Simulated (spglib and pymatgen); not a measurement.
Space group Im-3m (No. 229); a = b = c = 8.574 Å, α = β = γ = 90.00°

```tsv
atom	site	symmetry	x	y	z
Y	8c	.-3m	0.2500	0.2500	0.2500
Ga	12e	4m.m	0.0000	0.0000	0.2980
Ga	12d	-4m.2	0.0000	0.2500	0.5000
Pt	2a	m-3m	0.0000	0.0000	0.0000
```

Task: Do the factor-group analysis of the Γ-point phonons.

Result: Point group m-3m, 17 atoms in the primitive cell, 51 modes. Γ = A1g + A2g + 2Eg + 2T1g + 2T2g + A2u + Eu + 7T1u + 3T2u. Acoustic: T1u. IR active: 6T1u. Raman active: A1g + 2Eg + 2T2g. Silent: A2g + 2T1g + A2u + Eu + 3T2u. (Labels as in phonopy's character tables, standard setting.)

The structure is the DFT-relaxed one (GGA, GGA+U or r2SCAN) of Materials Project entry mp-510548. Analysis: spglib and pymatgen, 0.01 Å.
